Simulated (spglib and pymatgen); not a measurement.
Al3(Ni10B3)2: a form to analyse

This cell was written in a non-standard basis with a shifted origin.

```cif
data_Al3B6Ni20
_chemical_formula_sum 'Al3 B6 Ni20'
_space_group_name_H-M_alt 'P 1'
_space_group_IT_number 1
_cell_length_a 7.33958
_cell_length_b 17.97824
_cell_length_c 7.33958
_cell_angle_alpha 90.000
_cell_angle_beta 60.000
_cell_angle_gamma 35.264
loop_
_space_group_symop_operation_xyz
  'x, y, z'
loop_
_atom_site_label
_atom_site_type_symbol
_atom_site_fract_x
_atom_site_fract_y
_atom_site_fract_z
_atom_site_occupancy
Al1 Al 0.70316 0.81619 0.68061 1
Al2 Al 0.70316 0.56619 0.68061 1
Al3 Al 0.70316 0.06619 0.68061 1
B1 B 0.60744 0.09012 0.22847 1
B2 B 0.25102 0.54226 0.13275 1
B3 B 0.79888 0.54226 0.13275 1
B4 B 0.15530 0.09012 0.68061 1
B5 B 0.25102 0.54226 0.68061 1
B6 B 0.15530 0.09012 0.22847 1
Ni1 Ni 0.17336 0.19864 0.68061 1
Ni2 Ni 0.36480 0.81619 0.01897 1
Ni3 Ni 0.04152 0.81619 0.68061 1
Ni4 Ni 0.68808 0.15455 0.35733 1
Ni5 Ni 0.23296 0.43374 0.15081 1
Ni6 Ni 0.23296 0.43374 0.68061 1
Ni7 Ni 0.68808 0.15455 0.01897 1
Ni8 Ni 0.76276 0.66884 0.15081 1
Ni9 Ni 0.70316 0.19864 0.68061 1
Ni10 Ni 0.02644 0.15455 0.01897 1
Ni11 Ni 0.37988 0.47783 0.34225 1
Ni12 Ni 0.70316 0.81619 0.34225 1
Ni13 Ni 0.70316 0.43374 0.68061 1
Ni14 Ni 0.64356 0.96354 0.21041 1
Ni15 Ni 0.04152 0.81619 0.34225 1
Ni16 Ni 0.70316 0.81619 0.01897 1
Ni17 Ni 0.17336 0.19864 0.21041 1
Ni18 Ni 0.71824 0.47783 0.00389 1
Ni19 Ni 0.36480 0.81619 0.68061 1
Ni20 Ni 0.71824 0.47783 0.34225 1
```

Reduce this cell to its standard setting and name the space group.

Cubic, point group m-3m, Pearson symbol cF116; the primitive cell holds 29 atoms. Sites, in one of the equivalent choices of origin:

Space group Fm-3m (No. 225); a = 10.380 Å, b = 10.380 Å, c = 10.380 Å, α = 90.00°, β = 90.00°, γ = 90.00°

```tsv
atom	site	symmetry	x	y	z
Al	4a	m-3m	0.0000	0.0000	0.0000
Al	8c	-43m	0.2500	0.2500	0.2500
Ni	48h	m.m2	0.0000	0.1692	0.1692
Ni	32f	.3m	0.3824	0.3824	0.3824
B	24e	4m.m	0.0000	0.0000	0.2739
```

The structure is the DFT-relaxed one (GGA, GGA+U or r2SCAN) of Materials Project entry mp-505472. (spglib and pymatgen; tolerance 0.01 Å.)
